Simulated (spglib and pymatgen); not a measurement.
Simulated powder pattern, Co Kα, λ = 1.79026 Å (kinematic, ideal powder, no thermal factors, no anomalous dispersion; the 14 strongest lines at most, above 1 %, up to 2θ = 90°):

```
2θ (°)  I/Imax (%)
------  ----------
27.47           22
30.07          100
35.80           31
36.88           22
37.88           47
40.86           27
42.44           86
43.63           31
44.26           41
48.02           25
48.83           49
56.70           33
58.18           24
60.38           20
```

Question: To which candidate does the pattern belong?
A) Y3CuGeS7, P6₃ (No. 173), a = b = 9.8924 Å, c = 5.8253 Å, α = β = 90.00°, γ = 120.00°
B) BaCu2GeS4, P3₁21 (No. 152), a = b = 6.2770 Å, c = 15.5580 Å, α = β = 90.00°, γ = 120.00°
C) Y3CuSiS7, P6₃ (No. 173), a = b = 9.9260 Å, c = 5.7073 Å, α = β = 90.00°, γ = 120.00°
D) Er3CuGeS7, P6₃ (No. 173), a = b = 9.7737 Å, c = 5.8610 Å, α = β = 90.00°, γ = 120.00°

Answer: A, Y3CuGeS7, P6₃ (No. 173), a = b = 9.8924 Å, c = 5.8253 Å, α = β = 90.00°, γ = 120.00°

Other candidates: Y3CuSiS7, DFT-relaxed, Materials Project mp-561173; Er3CuGeS7, DFT-relaxed, Materials Project mp-555081; BaCu2GeS4, DFT-relaxed, Materials Project mp-17947.

Coordinates from mp-556781 of the Materials Project (computed, not measured). (spglib and pymatgen; tolerance 0.01 Å.)
